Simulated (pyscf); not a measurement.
Thermochemistry of product channels of `[CH][F]` [singlet] + `[CH4]` on the singlet surface, in kcal/mol, from ωB97M-D3(BJ)/def2-TZVP energies (ideal gas, 1 atm, RRHO with modes under 100 cm⁻¹ raised to 100, one conformer, R ln 2 for rigid chiral ones). Structures and frequencies: ωB97X-D3(BJ)/def2-SVP in PySCF.

```
products                           ΔE  ΔH(298 K)  ΔG(600 K)  ΔG(900 K)
------------------------------  -----  ---------  ---------  ---------
`[FH]` + `[CH][CH3]` [singlet]   +7.7       +7.1       +6.0        [?]
`[CH2]=[CH][F]` + `[H][H]`        [?]      -49.5      -46.0      -44.9
`[CH3][F]` + `[CH2]` [singlet]  +31.5      +30.7      +30.4        [?]
```

Question: Complete the blanks.

Answer: 
- `[FH]` + `[CH][CH3]` [singlet], ΔG(900 K): +5.0
- `[CH2]=[CH][F]` + `[H][H]`, ΔE: -47.5
- `[CH3][F]` + `[CH2]` [singlet], ΔG(900 K): +30.1

These are energies of the channels, which say nothing of barriers. :HC–CH₃ [singlet] lies 74.6 kcal/mol over its isomer H₂C=CH₂, and others may lie lower still (electronic energy, ωB97M-D3(BJ)). CH₂ [singlet] is an excited spin state, 8.9 kcal/mol over the triplet at ωB97X-D3(BJ). 3 of the closed-shell references are unstable towards spin polarisation; treat their single-reference values with care.
